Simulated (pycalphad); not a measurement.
Source of the numbers: pycalphad with the COST 507 light-alloy database (1999); pressure 1 atm. No gas phase is included, though pure Ti would boil below 3577 °C. The database dates from 1999; later assessments differ in places, in temperatures and in the compounds included. Kinetics are ignored, which matters at the lower temperatures.

Molar enthalpy of W-96.9Ti (at.%) in equilibrium (SER reference):

```
T (°C)  H (kJ/mol)           phases
------  ----------  ---------------
3577        159.65           LIQUID
3377        150.35           LIQUID
3177        141.06           LIQUID
2977        131.80           LIQUID
2777        122.55           LIQUID
2577        113.33           LIQUID
2377        104.12           LIQUID
2177         94.92           LIQUID
1977         85.73           LIQUID
1877         81.14           LIQUID
1777         74.98  LIQUID + BCC_A2
1677         56.26           BCC_A2
1577         52.56           BCC_A2
1377         45.59           BCC_A2
1177         39.12           BCC_A2
977          33.02           BCC_A2
777          24.84  BCC_A2 + HCP_A3
577          15.85  HCP_A3 + BCC_A2
377           9.72  HCP_A3 + BCC_A2
```

Cooling from 1877 °C to 1677 °C, across the freezing range, releases 24.9 kJ/mol, or 478 J/g. The slope is 46 J/(mol K) in the liquid and 37 J/(mol K) just below the solidus, where it includes any heat of precipitation. Liquidus 1796 °C, solidus 1711 °C. Changes were sought between steps of 100 K, so a narrower field can be missed.

BCC_A2 is bcc; HCP_A3 is hcp.
